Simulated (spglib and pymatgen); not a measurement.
**SnPb4S5 in I4/mmm**

Space group I4/mmm (No. 139); a = b = 4.2085 Å, c = 30.0875 Å, α = β = γ = 90.00°

```json
[
 {"atom": "Sn", "site": "2a", "symmetry": "4/mmm", "x": "0.0000", "y": "0.0000", "z": "0.0000"},
 {"atom": "Pb", "site": "4e", "symmetry": "4mm", "x": "0.0000", "y": "0.0000", "z": "0.4005"},
 {"atom": "Pb", "site": "4e", "symmetry": "4mm", "x": "0.0000", "y": "0.0000", "z": "0.1998"},
 {"atom": "S", "site": "2b", "symmetry": "4/mmm", "x": "0.0000", "y": "0.0000", "z": "0.5000"},
 {"atom": "S", "site": "4e", "symmetry": "4mm", "x": "0.0000", "y": "0.0000", "z": "0.2999"},
 {"atom": "S", "site": "4e", "symmetry": "4mm", "x": "0.0000", "y": "0.0000", "z": "0.0987"}
]
```

In the conventional cell, repeated periodically, the S atom at (0.0000, 0.0000, 0.5000) of the first cell is replaced by Sc; no atom relaxes.

What space group results, and how do the sites split?

Tetragonal, point group 4/mmm (order 16, from 16), Pearson symbol tP20. (No energy is implied.) Sites in one of the equivalent settings:

Space group P4/mmm (No. 123); a = b = 4.208 Å, c = 30.087 Å, α = β = γ = 90.00°

```tsv
atom	site	symmetry	x	y	z
Sn	1a	4/mmm	0.0000	0.0000	0.0000
Pb	2g	4mm	0.0000	0.0000	0.4005
Pb	2h	4mm	0.5000	0.5000	0.0995
Pb	2h	4mm	0.5000	0.5000	0.3002
Pb	2g	4mm	0.0000	0.0000	0.1998
S	1c	4/mmm	0.5000	0.5000	0.0000
S	2h	4mm	0.5000	0.5000	0.2001
S	2g	4mm	0.0000	0.0000	0.2999
S	2g	4mm	0.0000	0.0000	0.0987
S	2h	4mm	0.5000	0.5000	0.4013
Sn	1d	4/mmm	0.5000	0.5000	0.5000
Sc	1b	4/mmm	0.0000	0.0000	0.5000
```

Structure: Materials Project mp-1218954, relaxed with DFT. Analysis: spglib and pymatgen, 0.01 Å.
